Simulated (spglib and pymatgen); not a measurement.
LuFeC₂ structure problem

Given:

```yaml
crystal:
  lattice:
    - [3.45355, 0.00000, 0.00000]
    - [0.00000, 2.24877, 2.95639]
    - [0.00000, -2.24877, 2.95639]
  atoms:
    - { symbol: Lu, position: [0.00000, 0.99225, 0.99225] }
    - { symbol: Fe, position: [0.50000, 0.39129, 0.39129] }
    - { symbol: C, position: [0.50000, 0.85728, 0.54418] }
    - { symbol: C, position: [0.50000, 0.54418, 0.85728] }
```

**Question.** Determine the space group and list the independent atoms.

**Answer.** Orthorhombic, point group mm2, Pearson symbol oS8; the primitive cell holds 4 atoms. Sites, in one of the equivalent choices of origin:

Space group Amm2 (No. 38); a = 3.454 Å, b = 4.498 Å, c = 5.913 Å, α = β = γ = 90.00°

```json
[
 {"atom": "Lu", "site": "2a", "symmetry": "mm2", "x": "0.0000", "y": "0.0000", "z": "0.9922"},
 {"atom": "Fe", "site": "2b", "symmetry": "mm2", "x": "0.5000", "y": "0.5000", "z": "0.8913"},
 {"atom": "C", "site": "4e", "symmetry": "m..", "x": "0.5000", "y": "0.3435", "z": "0.2007"}
]
```

Coordinates from mp-1001606 of the Materials Project (computed, not measured). By spglib and pymatgen, symprec 0.01 Å.
